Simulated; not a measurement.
Planning a run of the program on MgI2/InSe (heterobilayer). The input:

```yaml
crystal:
  lattice:
    - [4.0677755155, 0.0, 0.0]
    - [-2.0338877578, 3.5227969333, 0.0]
    - [0.0, 0.0, 47.2]
  atoms:
    - { symbol: Mg, position: [0.0, 0.0, 0.4089231438] }
    - { symbol: I, position: [0.3333333333, 0.6666666667, 0.4448572028] }
    - { symbol: I, position: [0.6666666667, 0.3333333333, 0.3728683059] }
    - { symbol: In, position: [0.3333333333, 0.6666666667, 0.6001844086] }
    - { symbol: In, position: [0.3333333333, 0.6666666667, 0.5409352797] }
    - { symbol: Se, position: [0.6666666667, 0.3333333333, 0.6271316941] }
    - { symbol: Se, position: [0.6666666667, 0.3333333333, 0.5140210936] }
  periodic: [true, true, false]
kpoints:
  mp_grid: { grid: [6, 6, 1] }
  band_path:
    path:
      - [0.0, 0.0, 0.0]
      - [0.5, 0.0, 0.0]
      - [0.3333333333, 0.3333333333, 0.0]
      - [0.0666666667, 0.0666666667, 0.0]
    npoints: 1
hamiltonian:
  xc: pbe
scf:
  occupations: { method: fixed }
  n_extra_bands: 12
magnetization:
  noncollinear: true
  spin_orbit: true
output:
  eigenvalues: true
  forces: true
  stress: true
  write_density: true
  write_potential: true
  elf: true
  volumetric_format: npy
```

```sh
dft run input.yaml --threads 4 --pin off --max-ram 17510MiB --backend cpu --events-out ev --progress --plain --runs-dir out
```

Q: How long will it take on 4 threads of Arm Neoverse V1, shared host, and how much memory?

It took 2.4 min; on shared hardware allow 71 s to 4.7 min. Peak host memory was 5.4 GiB. The sizes that set the cost: 13201 plane waves a state, 7 irreducible k points and 11 SCF cycles.

[Paths, hosts, dates, memory and timing lines, banners, echoed tables and standing remarks are left out of the program output.]

[Logs are printed without paths, hosts, clocks, repeated set-up lines and the standing remarks that a program may print on its own settings, such as how far it seeks lower states.]

[Runs of the session that timed out or met a known fault of the program may be left out.]

[Cells called generated may have been cut or substituted from an entry of the Crystallography Open Database or the Materials Project.]

[Hosts, paths, dates, database ids (printed as entryN), source tags and the programs' standing remarks are cut or masked in the printed files.]
